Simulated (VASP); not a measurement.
# CrO2: structure and properties in VASP, part 9 of 12

What structure and properties does optB86b-vdW + U give CrO2, and how near are they to the measured ones? The start is a cell from a database of measured crystal structures.

VASP 6.6.1, plane waves and PAW; the level of theory is named at each step.

Still holding for the runs below: The magnetic order is the lowest of the few collinear ones that converged above; longer or canted patterns were not tried. The k-mesh is coarse for a metal.

So far. Step 9 (Second relaxation): It ends with a largest force of 0.004 eV/Å and a pressure of 0.09 GPa. The volume moved by only 0.07 %, so the volume is settled. Step 10 (Density, ELF and potential (optB86b-vdW + U)): In this run the pressure is 0.01 GPa, small enough to go on. The relaxed cell has a = 4.448, c = 2.968 Å (conventional setting).

### Step 11. Bands along the symmetry lines (optB86b-vdW + U)

Level of this step: optB86b-vdW, DFT+U (Cr d 4 eV), spin-polarised from a ferromagnetic start; plane waves and PAW (Cr_pv, O) (VASP).

Levels along the symmetry lines show where the bands peak and cross; KPOINTS_OPT computes them in the converged potential.

INCAR

```
SYSTEM = CrO2
PREC = Accurate
ENCUT = 520
EDIFF = 1E-06
NELM = 100
ISMEAR = 0
SIGMA = 0.05
LREAL = .FALSE.
ALGO = Normal
GGA = MK
AGGAC = 0
LUSE_VDW = .TRUE.
PARAM1 = 0.1234
PARAM2 = 1
LASPH = .TRUE.
NBANDS = 46
ISPIN = 2
MAGMOM = 2.415 2.415 -0.209 -0.209 -0.209 -0.209
LDAU = .TRUE.
LDAUTYPE = 2
LDAUL = 2 -1
LDAUU = 4 0
LDAUJ = 0 0
LDAUPRINT = 1
LMAXMIX = 4
LORBIT = 11
LWAVE = .FALSE.
LCHARG = .FALSE.
KPAR = 8
```

POSCAR

```
CrO2
1.0
    4.4476506007      0.0000000000      0.0000000000
    0.0000000000      4.4476506007      0.0000000000
    0.0000000000      0.0000000000      2.9680057721
Cr O
2 4
Direct
    0.0000000000      0.0000000000      0.0000000000
    0.5000000000      0.5000000000      0.5000000000
    0.3012426249      0.3012426249      0.0000000000
    0.1987573751      0.8012426249      0.5000000000
    0.6987573751      0.6987573751      0.0000000000
    0.8012426249      0.1987573751      0.5000000000
```

KPOINTS

```
Automatic mesh
0
Gamma
5 5 8
0 0 0
```

KPOINTS_OPT

```
Line mode
16
Line-mode
Reciprocal
  0.00000000   0.00000000   0.00000000 GAMMA
  0.00000000   0.50000000   0.00000000 X

  0.00000000   0.50000000   0.00000000 X
  0.50000000   0.50000000   0.00000000 M

  0.50000000   0.50000000   0.00000000 M
  0.00000000   0.00000000   0.00000000 GAMMA

  0.00000000   0.00000000   0.00000000 GAMMA
  0.00000000   0.00000000   0.50000000 Z

  0.00000000   0.00000000   0.50000000 Z
  0.00000000   0.50000000   0.50000000 R

  0.00000000   0.50000000   0.50000000 R
  0.50000000   0.50000000   0.50000000 A

  0.50000000   0.50000000   0.50000000 A
  0.00000000   0.00000000   0.50000000 Z

  0.00000000   0.50000000   0.00000000 X
  0.00000000   0.50000000   0.50000000 R

  0.50000000   0.50000000   0.00000000 M
  0.50000000   0.50000000   0.50000000 A
```

The projector-augmented-wave data sets are Cr_pv and O (PBE family, release 64).

Command:

```sh
$ mpirun -np 8 vasp_std
```

Output:

```text
[... set-up lines as in an earlier step ...]
 entering main loop
       N       E                     dE             d eps       ncg     rms          rms(c)
DAV:   1     0.578738146124E+03    0.57874E+03   -0.24150E+04  5528   0.116E+03
DAV:   2    -0.218250431252E+01   -0.58092E+03   -0.53383E+03  5664   0.379E+02
DAV:   3    -0.462032922979E+02   -0.44021E+02   -0.42979E+02  6514   0.115E+02
DAV:   4    -0.467948383827E+02   -0.59155E+00   -0.58942E+00  6422   0.140E+01
DAV:   5    -0.467988685183E+02   -0.40301E-02   -0.40298E-02  5892   0.120E+00    0.393E+01
DAV:   6    -0.381446670945E+02    0.86542E+01   -0.42844E+01  6486   0.661E+01    0.361E+01
DAV:   7    -0.331259167277E+02    0.50188E+01   -0.36041E+01  5810   0.561E+01    0.177E+01
DAV:   8    -0.323217357662E+02    0.80418E+00   -0.22199E+00  5866   0.107E+01    0.672E+00
DAV:   9    -0.321902112157E+02    0.13152E+00   -0.54709E-01  6398   0.903E+00    0.341E+00
DAV:  10    -0.321899713183E+02    0.23990E-03   -0.33157E-01  5800   0.412E+00    0.153E+00
DAV:  11    -0.321951895735E+02   -0.52183E-02   -0.15518E-02  5834   0.723E-01    0.831E-01
DAV:  12    -0.321952371623E+02   -0.47589E-04   -0.20709E-03  5896   0.354E-01    0.320E-01
DAV:  13    -0.321956542501E+02   -0.41709E-03   -0.11701E-03  5978   0.213E-01    0.149E-01
DAV:  14    -0.321957282538E+02   -0.74004E-04   -0.16530E-04  5818   0.826E-02    0.972E-02
DAV:  15    -0.321958175130E+02   -0.89259E-04   -0.16817E-04  6292   0.841E-02    0.426E-02
DAV:  16    -0.321958329897E+02   -0.15477E-04   -0.41813E-05  5994   0.333E-02    0.276E-02
DAV:  17    -0.321958387523E+02   -0.57626E-05   -0.24051E-05  5950   0.446E-02    0.106E-02
DAV:  18    -0.321958411959E+02   -0.24436E-05   -0.46050E-06  5444   0.110E-02    0.629E-03
DAV:  19    -0.321958408928E+02    0.30308E-06   -0.59197E-07  2978   0.783E-03
   1 F= -.32195841E+02 E0= -.32195244E+02  d E =-.119370E-02  mag=     4.0000
 Start KPOINTS_OPT (optional k-point list driver)
k-point batch [1-30\144]
       N       E                     dE             ncg
DAV:   1     0.210256069248E+04   -0.18937E+05     5520
DAV:   2    -0.141962235314E+05   -0.16299E+05     5598
DAV:   3    -0.154293070871E+05   -0.12331E+04     6840
DAV:   4    -0.154467999603E+05   -0.17493E+02     6138
DAV:   5    -0.154469080794E+05   -0.10812E+00     5930
DAV:   6    -0.154469098946E+05   -0.18152E-02     6274
DAV:   7    -0.154469099433E+05   -0.48710E-04     4872
DAV:   8    -0.154469099447E+05   -0.14071E-05     4658
DAV:   9    -0.154469099449E+05   -0.12710E-06     3862
[...]
k-point batch [121-144\144]
       N       E                     dE             ncg
DAV:   1     0.830188939124E+04   -0.38745E+05     4424
DAV:   2    -0.471033231039E+04   -0.13012E+05     4492
DAV:   3    -0.571253879260E+04   -0.10022E+04     5550
DAV:   4    -0.572691102099E+04   -0.14372E+02     4758
DAV:   5    -0.572699477532E+04   -0.83754E-01     4560
DAV:   6    -0.572699607309E+04   -0.12978E-02     4788
DAV:   7    -0.572699610569E+04   -0.32597E-04     3708
DAV:   8    -0.572699610656E+04   -0.86989E-06     3346
```

Run time: 81 s. Hardware: 8 MPI ranks of Intel Xeon 6975P-C (Granite Rapids), shared host; peak memory 4.5 GiB.

From OUTCAR (step 11):

```text
   k-points           NKPTS =     30   k-points in BZ     NKDIM =     30   number of bands    NBANDS=     46

   NELECT =      48.0000    total number of electrons

atom =   1  type =  1  l = 2

 onsite density matrix

spin component  1

  0.6005  0.0000  0.2450  0.0000 -0.0000
  0.0000  0.6339  0.0000  0.2487  0.0000
  0.2450  0.0000  0.7820  0.0000  0.0000
  0.0000  0.2487  0.0000  0.6339  0.0000
 -0.0000  0.0000  0.0000  0.0000  0.5169

spin component  2

  0.2245  0.0000 -0.1096  0.0000  0.0000
  0.0000  0.1776  0.0000 -0.0994  0.0000
 -0.1096  0.0000  0.1272  0.0000 -0.0000
  0.0000 -0.0994  0.0000  0.1776  0.0000
  0.0000  0.0000 -0.0000  0.0000  0.0941

 occupancies and eigenvectors

  o =  0.0559  v =  0.0000  0.0000  0.0000  0.0000  0.0000 -0.5451  0.0000 -0.8384  0.0000 -0.0000      0.0000  0.0000  0.0000  0.0000  0.0000  0.0000  0.0000  0.0000  0.0000  0.0000
  o =  0.0782  v =  0.0000  0.0000  0.0000  0.0000  0.0000  0.0000 -0.7071  0.0000 -0.7071 -0.0000      0.0000  0.0000  0.0000  0.0000  0.0000  0.0000  0.0000  0.0000  0.0000  0.0000
  o =  0.0941  v =  0.0000  0.0000  0.0000  0.0000  0.0000 -0.0000 -0.0000 -0.0000  0.0000  1.0000      0.0000  0.0000  0.0000  0.0000  0.0000  0.0000  0.0000  0.0000  0.0000  0.0000
  o =  0.2770  v =  0.0000  0.0000  0.0000  0.0000  0.0000  0.0000  0.7071  0.0000 -0.7071  0.0000      0.0000  0.0000  0.0000  0.0000  0.0000  0.0000  0.0000  0.0000  0.0000  0.0000
  o =  0.2957  v =  0.0000  0.0000  0.0000  0.0000  0.0000 -0.8384  0.0000  0.5451  0.0000 -0.0000      0.0000  0.0000  0.0000  0.0000  0.0000  0.0000  0.0000  0.0000  0.0000  0.0000
  o =  0.3853  v =  0.0000  0.7071 -0.0000 -0.7071 -0.0000  0.0000  0.0000  0.0000  0.0000  0.0000      0.0000  0.0000  0.0000  0.0000  0.0000  0.0000  0.0000  0.0000  0.0000  0.0000
  o =  0.4300  v = -0.8208  0.0000  0.5712  0.0000 -0.0000  0.0000  0.0000  0.0000  0.0000  0.0000      0.0000  0.0000  0.0000  0.0000  0.0000  0.0000  0.0000  0.0000  0.0000  0.0000
  o =  0.5169  v =  0.0000  0.0000  0.0000 -0.0000  1.0000  0.0000  0.0000  0.0000  0.0000  0.0000      0.0000  0.0000  0.0000  0.0000  0.0000  0.0000  0.0000  0.0000  0.0000  0.0000
  o =  0.8826  v =  0.0000  0.7071  0.0000  0.7071  0.0000  0.0000  0.0000  0.0000  0.0000  0.0000      0.0000  0.0000  0.0000  0.0000  0.0000  0.0000  0.0000  0.0000  0.0000  0.0000
  o =  0.9525  v = -0.5712  0.0000 -0.8208  0.0000  0.0000  0.0000  0.0000  0.0000  0.0000  0.0000      0.0000  0.0000  0.0000  0.0000  0.0000  0.0000  0.0000  0.0000  0.0000  0.0000

atom =   2  type =  1  l = 2

 onsite density matrix

spin component  1

  0.6005  0.0000 -0.2450  0.0000 -0.0000
  0.0000  0.6339  0.0000 -0.2487  0.0000
 -0.2450  0.0000  0.7820  0.0000 -0.0000
  0.0000 -0.2487  0.0000  0.6339  0.0000
 -0.0000  0.0000 -0.0000  0.0000  0.5169

spin component  2

 occupancies and eigenvectors

  o =  0.0559  v =  0.0000  0.0000  0.0000  0.0000  0.0000 -0.5451 -0.0000  0.8384  0.0000  0.0000      0.0000  0.0000  0.0000  0.0000  0.0000  0.0000  0.0000  0.0000  0.0000  0.0000
  o =  0.0782  v =  0.0000  0.0000  0.0000  0.0000  0.0000  0.0000  0.7071  0.0000 -0.7071  0.0000      0.0000  0.0000  0.0000  0.0000  0.0000  0.0000  0.0000  0.0000  0.0000  0.0000
  o =  0.0941  v =  0.0000  0.0000  0.0000  0.0000  0.0000 -0.0000  0.0000  0.0000  0.0000 -1.0000      0.0000  0.0000  0.0000  0.0000  0.0000  0.0000  0.0000  0.0000  0.0000  0.0000
  o =  0.2770  v =  0.0000  0.0000  0.0000  0.0000  0.0000  0.0000  0.7071  0.0000  0.7071  0.0000      0.0000  0.0000  0.0000  0.0000  0.0000  0.0000  0.0000  0.0000  0.0000  0.0000
  o =  0.2957  v =  0.0000  0.0000  0.0000  0.0000  0.0000 -0.8384 -0.0000 -0.5451  0.0000  0.0000      0.0000  0.0000  0.0000  0.0000  0.0000  0.0000  0.0000  0.0000  0.0000  0.0000
  o =  0.3853  v =  0.0000 -0.7071  0.0000 -0.7071 -0.0000  0.0000  0.0000  0.0000  0.0000  0.0000      0.0000  0.0000  0.0000  0.0000  0.0000  0.0000  0.0000  0.0000  0.0000  0.0000
  o =  0.4300  v = -0.8208 -0.0000 -0.5712 -0.0000 -0.0000  0.0000  0.0000  0.0000  0.0000  0.0000      0.0000  0.0000  0.0000  0.0000  0.0000  0.0000  0.0000  0.0000  0.0000  0.0000
  o =  0.5169  v = -0.0000 -0.0000 -0.0000 -0.0000  1.0000  0.0000  0.0000  0.0000  0.0000  0.0000      0.0000  0.0000  0.0000  0.0000  0.0000  0.0000  0.0000  0.0000  0.0000  0.0000
  o =  0.8826  v = -0.0000 -0.7071  0.0000  0.7071 -0.0000  0.0000  0.0000  0.0000  0.0000  0.0000      0.0000  0.0000  0.0000  0.0000  0.0000  0.0000  0.0000  0.0000  0.0000  0.0000
  o =  0.9525  v = -0.5712  0.0000  0.8208 -0.0000 -0.0000  0.0000  0.0000  0.0000  0.0000  0.0000      0.0000  0.0000  0.0000  0.0000  0.0000  0.0000  0.0000  0.0000  0.0000  0.0000

 E-fermi :   4.7750

 spin component 1
 k-point     1 :       0.0000    0.0000    0.0000
  band No.  band energies     occupation
    ...
     22       2.6650      1.00000
     23       3.6435      1.00000
     24       3.7754      1.00000
     25       4.2854      1.00000
     26       4.2854      1.00000
     27       4.8562      0.01083
     28       6.1200      0.00000
     29       6.2356      0.00000
     30       8.8133      0.00000
     31       8.8133      0.00000
    ...

 k-point     2 :       0.2000    0.0000    0.0000
  band No.  band energies     occupation
    ...
     23       3.1991      1.00000
     24       3.9787      1.00000
     25       4.0017      1.00000
     26       4.4569      1.00000
     27       4.7369      0.85904
     28       5.9642      0.00000
     29       6.8648      0.00000
     30       8.7181      0.00000
     31       8.7491      0.00000
     32       9.3595      0.00000
    ...

Total vdW correction in eV:      8.6848740

  Total        0.0000531      0.0000531      0.0149624      0.0000000      0.0000000      0.0000000
  in kB        0.0014489      0.0014489      0.4083074      0.0000000      0.0000000      0.0000000
  external PRESSURE =       0.1370684 kB  Pullay stress =       0.0000000 kB

 POSITION                                       TOTAL-FORCE (eV/Angst)
 -----------------------------------------------------------------------------------
      0.00000      0.00000      0.00000         0.000000      0.000000      0.000000
      2.22383      2.22383      1.48400         0.000000      0.000000      0.000000
      1.33982      1.33982      0.00000        -0.002535     -0.002535     -0.000000
      0.88400      3.56365      1.48400         0.002535     -0.002535      0.000000
      3.10783      3.10783      0.00000         0.002535      0.002535      0.000000
      3.56365      0.88400      1.48400        -0.002535      0.002535      0.000000
 -----------------------------------------------------------------------------------
    total drift:                                0.000000      0.000000     -0.000000

  FREE ENERGIE OF THE ION-ELECTRON SYSTEM (eV)
  ---------------------------------------------------
  free  energy   TOTEN  =       -32.1958408928 eV

  energy  without entropy=      -32.1946471940  energy(sigma->0) =      -32.19524404

Total vdW correction in eV:      8.6848907

[... 11 parts as in an earlier step ...]

[... 12 further parts left out ...]
```

Numbers from this step:

| Quantity | Value |
| --- | --- |
| bands | 46 |
| pressure | 0.01371 GPa |

Spin up. The electronic bands at the labelled points (eV, zero at the Fermi level; # counts the bands kept):

```csv
point,#13,#14,#15,#16,#17,#18,#19,#20
Γ,-1.13,-1.00,-0.49,-0.49,0.08,1.35,1.46,4.04
0.53 of the way,-1.46,-0.90,-0.69,-0.34,0.00,1.08,2.45,3.89
X,-0.81,-0.81,-0.79,-0.79,0.54,0.54,3.72,3.72
0.47 of the way,-1.28,-1.28,-1.12,-1.12,0.93,0.93,3.40,3.40
M,-1.89,-1.89,-1.45,-1.45,1.21,1.21,3.00,3.00
0.53 of the way,-1.80,-1.50,-0.66,-0.51,0.44,1.16,2.43,3.81
Γ,-1.13,-1.00,-0.49,-0.49,0.08,1.35,1.46,4.04
0.53 of the way,-1.53,-1.46,-0.25,0.05,0.05,1.01,2.11,3.34
Z,-2.05,-2.05,0.32,0.32,0.34,0.34,2.84,2.84
0.47 of the way,-1.97,-1.97,-0.30,-0.30,0.70,0.70,2.29,2.29
R,-1.68,-1.68,-1.14,-1.14,0.85,0.85,1.99,1.99
0.47 of the way,-1.63,-1.63,-0.84,-0.84,0.66,0.66,2.35,2.35
A,-1.49,-1.49,-0.27,-0.27,0.22,0.22,3.24,3.24
0.47 of the way,-1.93,-1.91,-0.83,-0.01,0.24,0.85,1.96,3.24
Z,-2.05,-2.05,0.32,0.32,0.34,0.34,2.84,2.84
jump to X,-0.81,-0.81,-0.79,-0.79,0.54,0.54,3.72,3.72
0.53 of the way,-0.95,-0.95,-0.53,-0.53,0.55,0.55,2.49,2.49
R,-1.68,-1.68,-1.14,-1.14,0.85,0.85,1.99,1.99
jump to M,-1.89,-1.89,-1.45,-1.45,1.21,1.21,3.00,3.00
0.47 of the way,-1.76,-1.76,-1.06,-1.06,0.82,0.82,3.33,3.33
A,-1.49,-1.49,-0.27,-0.27,0.22,0.22,3.24,3.24
```

Of the projections kept (Cr, O), the largest for each band there; the rest of the weight can lie on other orbitals:

```csv
point,#13,#14,#15,#16,#17,#18,#19,#20
Γ,Cr 0.99,O 0.95,O 0.98,O 0.98,O 0.99,Cr 0.78,Cr 0.91,Cr 0.64
X,O 0.92,O 0.92,O 0.51,O 0.51,Cr 0.72,Cr 0.72,Cr 0.68,Cr 0.68
M,O 0.91,O 0.91,O 0.92,O 0.92,Cr 0.55,Cr 0.55,Cr 0.79,Cr 0.79
Γ,Cr 0.99,O 0.95,O 0.98,O 0.98,O 0.99,Cr 0.78,Cr 0.91,Cr 0.64
Z,Cr 0.90,Cr 0.90,Cr 0.67,Cr 0.67,O 0.54,O 0.54,Cr 0.79,Cr 0.79
R,Cr 0.91,Cr 0.91,O 0.99,O 0.99,Cr 0.57,Cr 0.57,Cr 0.89,Cr 0.89
```

Spin down. The electronic bands at the labelled points (eV, zero at the Fermi level; v1 is the highest filled band, c1 the lowest empty one):

```
          point     v4     v3     v2     v1    c1    c2    c3    c4
              Γ  -1.23  -0.93  -0.93  -0.52  2.69  2.70  2.90  3.15
0.53 of the way  -1.93  -1.63  -1.29  -0.80  2.92  3.04  3.29  3.42
              X  -2.26  -2.26  -1.26  -1.26  3.23  3.23  3.61  3.61
0.47 of the way  -2.17  -2.17  -1.56  -1.56  3.00  3.00  3.47  3.47
              M  -2.07  -2.07  -1.74  -1.74  2.63  2.63  3.17  3.17
0.53 of the way  -2.19  -1.70  -1.40  -0.93  2.71  3.16  3.19  3.30
              Γ  -1.23  -0.93  -0.93  -0.52  2.69  2.70  2.90  3.15
0.53 of the way  -2.54  -1.84  -1.84  -1.25  2.71  3.14  3.61  3.61
              Z  -2.97  -2.97  -2.00  -2.00  3.28  3.28  3.87  3.87
0.47 of the way  -2.40  -2.40  -2.07  -2.07  2.96  2.96  3.82  3.82
              R  -2.37  -2.37  -1.59  -1.59  2.52  2.52  3.76  3.76
0.47 of the way  -2.05  -2.05  -1.40  -1.40  2.69  2.69  3.86  3.86
              A  -1.80  -1.80  -1.12  -1.12  2.95  2.95  3.81  3.81
0.47 of the way  -2.34  -1.91  -1.78  -1.66  2.67  3.09  3.64  3.76
              Z  -2.97  -2.97  -2.00  -2.00  3.28  3.28  3.87  3.87
      jump to X  -2.26  -2.26  -1.26  -1.26  3.23  3.23  3.61  3.61
0.53 of the way  -2.32  -2.32  -1.36  -1.36  2.99  2.99  3.85  3.85
              R  -2.37  -2.37  -1.59  -1.59  2.52  2.52  3.76  3.76
      jump to M  -2.07  -2.07  -1.74  -1.74  2.63  2.63  3.17  3.17
0.47 of the way  -2.16  -2.16  -2.06  -2.06  3.29  3.29  3.41  3.41
              A  -1.80  -1.80  -1.12  -1.12  2.95  2.95  3.81  3.81
```

Of the projections kept (Cr, O), the largest for each band there; the rest of the weight can lie on other orbitals:

```
point      v4      v3      v2      v1       c1       c2       c3       c4
    Γ  O 0.95  O 0.98  O 0.98  O 1.00  Cr 1.00  Cr 1.00  Cr 0.96  Cr 0.99
    X  O 0.85  O 0.85  O 0.97  O 0.97  Cr 0.94  Cr 0.94  Cr 0.90  Cr 0.90
    M  O 0.92  O 0.92  O 0.92  O 0.92  Cr 0.98  Cr 0.98  Cr 0.99  Cr 0.99
    Γ  O 0.95  O 0.98  O 0.98  O 1.00  Cr 1.00  Cr 1.00  Cr 0.96  Cr 0.99
    Z  O 0.87  O 0.87  O 0.90  O 0.90  Cr 0.89  Cr 0.89  Cr 0.98  Cr 0.98
    R  O 0.78  O 0.78  O 0.99  O 0.99  Cr 0.99  Cr 0.99  Cr 0.92  Cr 0.92
```

There is no gap at this level.

Spin up: of the bands kept, 3 cross the Fermi level on this path. Spin down: On this path the gap is indirect, 3.04 eV, with the valence top at Γ and the conduction bottom at R. The least direct gap is 3.20 eV.

(Part 9 of 12 ends here.)

[Lines on the potential files, build, host, timing and source positions are cut from VASP's logs without a mark.]

[Logs are printed without paths, hosts, clocks, repeated set-up lines and the standing remarks that a program may print on its own settings, such as how far it seeks lower states.]

[Hosts, paths, dates, database ids (printed as entryN), source tags and the programs' standing remarks are cut or masked in the printed files.]

[A measured line is paired with the nearest computed mode of its activity, which favours agreement.]

[In band tables of VASP the shares of atoms and orbitals are scaled to a sum of 1 inside the atoms' spheres.]
